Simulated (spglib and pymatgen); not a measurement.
Space group I4/mmm (No. 139); a = b = 3.756 Å, c = 14.285 Å, α = β = γ = 90.00°

| atom | site | symmetry | x | y | z |
|---|---|---|---|---|---|
| Rb | 2a | 4/mmm | 0.0000 | 0.0000 | 0.0000 |
| Co | 4d | -4m2 | 0.0000 | 0.5000 | 0.2500 |
| As | 4e | 4mm | 0.0000 | 0.0000 | 0.3415 |

Q: Decompose the zone-centre vibrations into irreducible representations and say which are IR or Raman active.

A: Point group 4/mmm, 5 atoms in the primitive cell, 15 modes. Γ = A1g + B1g + 2Eg + 3A2u + 3Eu. Acoustic: A2u + Eu. IR active: 2A2u + 2Eu. Raman active: A1g + B1g + 2Eg. Silent: none. (Labels as in phonopy's character tables, standard setting.)

Structure: Materials Project mp-1207142, relaxed with DFT. Worked out with spglib and pymatgen to 0.01 Å.
